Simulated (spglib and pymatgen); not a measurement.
## Cs2CeAgBr6 structure problem

Space group Fm-3m (No. 225); a = 11.5885 Å, b = 11.5885 Å, c = 11.5885 Å, α = 90.00°, β = 90.00°, γ = 90.00°

```json
[
 {"atom": "Cs", "site": "8c", "symmetry": "-43m", "x": "0.2500", "y": "0.2500", "z": "0.2500"},
 {"atom": "Ce", "site": "4b", "symmetry": "m-3m", "x": "0.5000", "y": "0.5000", "z": "0.5000"},
 {"atom": "Ag", "site": "4a", "symmetry": "m-3m", "x": "0.0000", "y": "0.0000", "z": "0.0000"},
 {"atom": "Br", "site": "24e", "symmetry": "4m.m", "x": "0.0000", "y": "0.0000", "z": "0.2494"}
]
```

Problem. Treat the ions as point charges Cs +1, Ce +3, Ag +1, Br -1: what are the Madelung potentials and the lattice sum per formula unit?

Solution. Ewald energy -65.74 eV per Cs2CeAgBr6 (-6343 kJ/mol). Potentials: Cs (8c) -6.69 V, Ce (4b) -19.66 V, Ag (4a) -11.10 V, Br (24e) 8.00 V (zero of potential: the cell average). This is the point-charge term alone, without repulsion, polarisation or covalency.

Coordinates from mp-1113262 of the Materials Project (computed, not measured). Worked out with spglib and pymatgen to 0.01 Å.
